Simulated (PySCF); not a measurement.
Gas-phase reaction: 2 BO + 3 HF ⇌ BF(OH)2 + BHF2

Energies from PySCF, thermal terms from the rigid-rotor harmonic-oscillator model, ideal gas at 1 bar. † marks an energy on the PBE0/def2-TZVP geometry and frequencies; other levels use their own. 6-31G* has spherical d functions here. Open shells (unrestricted): BO (multiplicity 2); the rest are closed-shell singlets. BF(OH)2: computed as isolated molecules; such fragments, hydroxides, amides, oligomers or adducts are transient or little studied in the gas. The harmonic model lacks anharmonicity and excited electronic states, which grow with temperature; levels with a mode under 35 cm⁻¹ are left out. Internal rotation in BF(OH)2 is treated as a harmonic vibration of one conformer, which makes the entropy rough.

```json
[
 {"level": "BLYP/def2-TZVP†", "ΔE electronic, kJ": "-987", "ΔH°(298 K), kJ": "-959", "ΔS°(298 K), J/K": "-407", "ΔG°(600 K), kJ": "-712"},
 {"level": "HF/6-31G*", "ΔE electronic, kJ": "-1055", "ΔH°(298 K), kJ": "-1024", "ΔS°(298 K), J/K": "-409", "ΔG°(600 K), kJ": "-775"},
 {"level": "HF/def2-TZVP†", "ΔE electronic, kJ": "-989", "ΔH°(298 K), kJ": "-962", "ΔS°(298 K), J/K": "-407", "ΔG°(600 K), kJ": "-714"},
 {"level": "M06-2X/def2-TZVP†", "ΔE electronic, kJ": "-1064", "ΔH°(298 K), kJ": "-1037", "ΔS°(298 K), J/K": "-407", "ΔG°(600 K), kJ": "-790"},
 {"level": "PBE/def2-TZVP†", "ΔE electronic, kJ": "-1020", "ΔH°(298 K), kJ": "-993", "ΔS°(298 K), J/K": "-407", "ΔG°(600 K), kJ": "-745"},
 {"level": "PBE0/def2-QZVP†", "ΔE electronic, kJ": "-1036", "ΔH°(298 K), kJ": "-1009", "ΔS°(298 K), J/K": "-407", "ΔG°(600 K), kJ": "-762"}
]
```
ΔH° is lowest at M06-2X/def2-TZVP† and highest at BLYP/def2-TZVP†. No reference value is set beside these.
